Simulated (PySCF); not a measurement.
Gas-phase reaction: H2S + 2 CH4 ⇌ (CH3)2S + 4 H

Computed with PySCF (xtb for GFN2) and rigid-rotor harmonic-oscillator thermochemistry at 1 bar. † marks an energy on the PBE0/def2-TZVP geometry and frequencies; other levels use their own. CCSD(T) freezes the core. 6-31G* has spherical d functions here. Open shells (unrestricted): H (multiplicity 2); the rest are closed-shell singlets. GFN2 has no spin-polarisation term. B3LYP is the form with VWN-RPA correlation. CCSD(T) isn't extrapolated to the basis-set limit; its ΔH°(298 K) is 977.6 kJ in def2-SVP and 999.3 kJ in def2-TZVPP. The harmonic model lacks anharmonicity and excited electronic states, which grow with temperature; levels with a mode under 35 cm⁻¹ are left out. Internal rotation in (CH3)2S is treated as a harmonic vibration of one conformer, which makes the entropy rough.

```tsv
level	ΔE electronic, kJ	ΔH°(298 K), kJ	ΔS°(298 K), J/K	ΔG°(800 K), kJ
B3LYP/6-31G*	1069	1002	165	855
CCSD(T)/def2-TZVPP†	1065	999	164	853
GFN2-xTB	1211	1144	168	993
PBE/def2-SVP	1015	951	164	804
PBE0/def2-SVP†	1025	959	164	812
ωB97X-V/def2-TZVP†	1049	983	164	837
```
ΔH° is lowest at PBE/def2-SVP and highest at GFN2-xTB. No reference value is set beside these.
